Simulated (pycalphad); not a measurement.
Source of the numbers: pycalphad with the COST 507 light-alloy database (1999); pressure 1 atm. The data set is of 1999 and partly superseded. Phase fractions are per mole of atoms.

### Question
Give the equilibrium state of Al-0.44Zn-3.3Sn (at.%) at 347 °C.

### Answer
```
T = 620.00 K, P = 101325 Pa, N = 1 mol of atoms
G = -21606 J/mol, H = 8907 J/mol, S = 49.21 J/(mol K)  (SER reference)
chemical potentials (J/mol): Al -20953, Zn -45408, Sn -37492
phase             fraction      x(Al)      x(Zn)      x(Sn)
FCC_A1              0.9643     0.9956     0.0041   0.000272
LIQUID              0.0357     0.0711     0.0123     0.9167
```

### Question
Give the equilibrium state of Al-0.44Zn-3.3Sn (at.%) at 187 °C.

### Answer
```
T = 460.00 K, P = 101325 Pa, N = 1 mol of atoms
G = -14392 J/mol, H = 4206 J/mol, S = 40.43 J/(mol K)  (SER reference)
chemical potentials (J/mol): Al -13978, Zn -28195, Sn -24615
phase             fraction      x(Al)      x(Zn)      x(Sn)
FCC_A1              0.9668     0.9955     0.0045   1.31e-05
BCT_A5              0.0332     0.0058   0.000671     0.9935
```

FCC_A1 is fcc; BCT_A5 is bct (Sn).
